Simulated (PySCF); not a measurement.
Gas-phase reaction: GeH4 + 2 SiH3 = H3SiGeH3 + SiH4

Method: PySCF energies plus ideal-gas RRHO corrections (1 bar). † marks an energy on the PBE0/def2-TZVP geometry and frequencies; other levels use their own. MP2 and CCSD(T) freeze the core. Open shells (unrestricted): SiH3 (multiplicity 2); the rest are closed-shell singlets. B3LYP is the form with VWN-RPA correlation. Ge: all electrons, no relativistic terms. MP2 isn't extrapolated to the basis-set limit. CCSD(T) isn't extrapolated to the basis-set limit.

```tsv
level	ΔH°(298 K), kJ
B3LYP/def2-TZVP†	-312
CCSD(T)/def2-SVP†	-306
M06-2X/def2-TZVP†	-316
MP2/def2-SVP†	?
PBE0/def2-SVP†	?
PBE0/def2-TZVP	-317
ωB97X-V/def2-TZVP†	?
```

Q: Some entries are withheld; supply them.

A: 
- MP2/def2-SVP†, ΔH°(298 K), kJ: -307
- PBE0/def2-SVP†, ΔH°(298 K), kJ: -315
- ωB97X-V/def2-TZVP†, ΔH°(298 K), kJ: -342
